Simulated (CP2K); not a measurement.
Input and output of a self-consistent single point for a (100) slab of BaZrO3 (cut from a parent of space group no. 221; 10 atoms in the cell) (CP2K).

Method of the run: PBE, GPW, DZVP-MOLOPT-SR-GTH basis, GTH-PBE potentials (GTH_POTENTIALS) run with CP2K.

The change in words: vacuum of 6 angstrom (first run: 14 Å); SURFACE_DIPOLE_CORRECTION: default → T. Reference geometry:
```yaml
crystal:
  lattice:
    - [4.21095, 0.00000, 0.00000]
    - [0.00000, 4.21095, 0.00000]
    - [0.00000, 0.00000, 20.31651]
  atoms:
    - { symbol: Ba, position: [0.00000, 0.00000, 0.44818] }
    - { symbol: Zr, position: [0.50000, 0.50000, 0.34455] }
    - { symbol: O, position: [0.00000, 0.50000, 0.34455] }
    - { symbol: O, position: [0.50000, 0.50000, 0.44818] }
    - { symbol: O, position: [0.50000, 0.00000, 0.34455] }
    - { symbol: Ba, position: [0.00000, 0.00000, 0.65545] }
    - { symbol: Zr, position: [0.50000, 0.50000, 0.55182] }
    - { symbol: O, position: [0.00000, 0.50000, 0.55182] }
    - { symbol: O, position: [0.50000, 0.50000, 0.65545] }
    - { symbol: O, position: [0.50000, 0.00000, 0.55182] }
```

Reference input (self-consistent single point, DFT PBE, GPW, DZVP-MOLOPT-SR-GTH basis, GTH-PBE potentials (GTH_POTENTIALS)): CUTOFF = 500 Ry; REL_CUTOFF = 50 Ry; SMEAR/METHOD = FERMI_DIRAC; ELECTRONIC_TEMPERATURE = 580.23 K; KPOINTS/SCHEME = MONKHORST-PACK 3 3 1; XC_FUNCTIONAL = PBE; Ba/BASIS_SET = DZVP-MOLOPT-SR-GTH; Ba/POTENTIAL = GTH-PBE-q10; Zr/BASIS_SET = DZVP-MOLOPT-SR-GTH; Zr/POTENTIAL = GTH-PBE-q12; O/BASIS_SET = DZVP-MOLOPT-SR-GTH; O/POTENTIAL = GTH-PBE-q6. This run's input differs from it in these lines:

```diff
@@ -11,2 +11,4 @@
     POTENTIAL_FILE_NAME GTH_POTENTIALS
+    SURFACE_DIPOLE_CORRECTION T
+    SURF_DIP_DIR Z
     &QS
@@ -65,3 +67,3 @@
       B 0.00000000 4.21095000 0.00000000
-      C 0.00000000 0.00000000 20.31650900
+      C 0.00000000 0.00000000 12.31652500
       PERIODIC XYZ
@@ -70,12 +72,12 @@
       SCALED
-      Ba       0.00000000     0.00000000     0.44818200
-      Zr       0.50000000     0.50000000     0.34454700
-      O        0.00000000     0.50000000     0.34454700
-      O        0.50000000     0.50000000     0.44818200
-      O        0.50000000     0.00000000     0.34454700
-      Ba       0.00000000     0.00000000     0.65545300
-      Zr       0.50000000     0.50000000     0.55181800
-      O        0.00000000     0.50000000     0.55181800
-      O        0.50000000     0.50000000     0.65545300
-      O        0.50000000     0.00000000     0.55181800
+      Ba       0.00000000     0.00000000     0.41452500
+      Zr       0.50000000     0.50000000     0.24357500
+      O        0.00000000     0.50000000     0.24357500
+      O        0.50000000     0.50000000     0.41452500
+      O        0.50000000     0.00000000     0.24357500
+      Ba       0.00000000     0.00000000     0.75642500
+      Zr       0.50000000     0.50000000     0.58547500
+      O        0.00000000     0.50000000     0.58547500
+      O        0.50000000     0.50000000     0.75642500
+      O        0.50000000     0.00000000     0.58547500
     &END COORD
```

Output (repeated stretches shortened):

```
 SCF WAVEFUNCTION OPTIMIZATION

  Step     Update method      Time    Convergence         Total energy    Change

 *******************************************************************************
 *   ___                                                                       *
 *  /   \                                                                      *
 * [ABORT]                                                                     *
 *  \___/       Dipole correction needs more vacuum space above the surface    *
 *    |                                                                        *
   [... lines left out ...]
 * / \                                                    surface_dipole.F:207 *
 *******************************************************************************

 ===== Routine Calling Stack =====

            9 calc_dipsurf_potential
            8 qs_ks_build_kohn_sham_matrix
            7 rebuild_ks_matrix
            6 qs_ks_update_qs_env
            5 scf_env_do_scf_inner_loop
            4 scf_env_do_scf
            3 qs_energies
            2 qs_forces
            1 CP2K
Abort(1) on node 0 (rank 0 in comm 0): application called MPI_Abort(MPI_COMM_WORLD, 1) - process 0
```

The program stopped with an error. 

The starting cell has typed, rounded lattice constants, without a prior relaxation at this level. The slab is cut from that crystal, and its faces are unrelaxed. Its lattice was rescaled by up to half a per cent. Values carry the incompleteness of an atom-centred basis.
